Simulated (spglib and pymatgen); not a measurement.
**Mg2VO4 in I4₁/amd**

Space group I4₁/amd, origin choice 1 (No. 141); a = b = 5.928 Å, c = 8.576 Å, α = β = γ = 90.00°

```json
[
 {"atom": "Mg", "site": "8c", "symmetry": ".2/m.", "x": "0.0000", "y": "0.2500", "z": "0.1250"},
 {"atom": "V", "site": "4b", "symmetry": "-4m2", "x": "0.0000", "y": "0.0000", "z": "0.5000"},
 {"atom": "O", "site": "16h", "symmetry": ".m.", "x": "0.2509", "y": "0.0000", "z": "0.1197"}
]
```

Task: How many optical modes are there at Γ, of which symmetry, and which show in IR and Raman spectra?

Result: Point group 4/mmm, 14 atoms in the primitive cell, 42 modes. Γ = 2A1g + A2g + 3B1g + B2g + 4Eg + 2A1u + 5A2u + 2B1u + 4B2u + 7Eu. Acoustic: A2u + Eu. IR active: 4A2u + 6Eu. Raman active: 2A1g + 3B1g + B2g + 4Eg. Silent: A2g + 2A1u + 2B1u + 4B2u. (Labels as in phonopy's character tables, standard setting.)

The structure is the DFT-relaxed one (GGA, GGA+U or r2SCAN) of Materials Project entry mp-30545. (spglib and pymatgen; tolerance 0.01 Å.)
